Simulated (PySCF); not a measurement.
CH6AlAsO, SMILES [CH3][Al]([AsH2])[OH].

The structure is a stationary point at PBE-D3(BJ)/def2-SVP. The structure was generated by enumeration; whether it is a known compound was not checked. Other conformers were not sampled.

Level of theory: PBE-D3(BJ)/def2-SVP (PySCF 2.14.0).

Frequencies are harmonic and unscaled.

```tsv
mode	ν (cm⁻¹)	IR (km/mol)	moving atoms (share of kinetic energy)
1	26	0.0	H 97 %
2	70	1.0	H 88 %
3	116	0.5	H 28 %, C 28 %, Al 19 %, O 16 %, As 8 %
4	166	5.7	Al 37 %, O 24 %, H 20 %, As 10 %, C 8 %
5	176	10.1	O 35 %, Al 21 %, H 21 %, As 12 %, C 10 %
6	314	17.5	Al 45 %, As 21 %, H 14 %, C 13 %
7	357	102.1	H 91 %, O 9 %
8	468	14.7	H 94 %
9	524	70.1	H 93 %
10	551	61.7	H 66 %, C 17 %, O 14 %
11	615	29.2	H 56 %, C 22 %, Al 16 %
12	622	43.3	H 69 %, C 19 %, Al 9 %
13	681	137.2	H 53 %, C 21 %, Al 20 %
14	841	103.1	Al 44 %, O 44 %, H 11 %
15	951	18.6	H 99 %
16	1159	19.0	H 80 %, C 20 %
17	1372	4.2	H 95 %
18	1375	1.4	H 95 %
19	2112	67.9	H 99 %
20	2133	74.0	H 99 %
21	2962	3.6	H 97 %
22	3054	2.8	H 91 %, C 9 %
23	3069	6.6	H 91 %, C 9 %
24	3800	57.1	H 94 %
```
